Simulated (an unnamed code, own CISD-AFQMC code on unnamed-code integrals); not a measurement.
CHF, SMILES `[CH]F` (excited triplet) (charge 0, multiplicity 3). This triplet is an excited state, 0.67 eV above the relaxed singlet at the level composite: frozen-core CCSD(T) with HF/cc-pV5Z and the correlation energy extrapolated as X^-3 from cc-pVQZ and cc-pV5Z, plus phaseless AFQMC minus CCSD(T) in cc-pVTZ // PBE0-D3(BJ)/def2-TZVP (unnamed code).

Cartesian coordinates (Å):
SMILES: [CH]F
```xyz
3

C     -0.1017     0.3795     0.0000
F      1.0967    -0.1366     0.0000
H     -0.9951    -0.2429     0.0000
```
Charge 0, spin multiplicity 3.

Frozen-core energies in cc-pVDZ from the unnamed code at a geometry from PBE0-D3(BJ)/def2-TZVP; the HF reference has <S^2> = 2.01 and the T1 diagnostic is 0.019.

| level | energy (Ha) | difference from CCSDT(Q) (mHa) |
|---|---|---|
| HF | -137.77443 | 296.79 |
| MP2 | -138.04763 | 23.59 |
| CCSD | -138.06461 | 6.61 |
| CCSD(T) | -138.07012 | 1.10 |
| CCSDT | -138.07073 | 0.49 |
| phaseless AFQMC, CISD trial (own CISD-AFQMC code on the unnamed code integrals; ±0.27 mHa) | -138.07086 | 0.36 |
| CCSDT(Q) | -138.07122 | 0.00 |
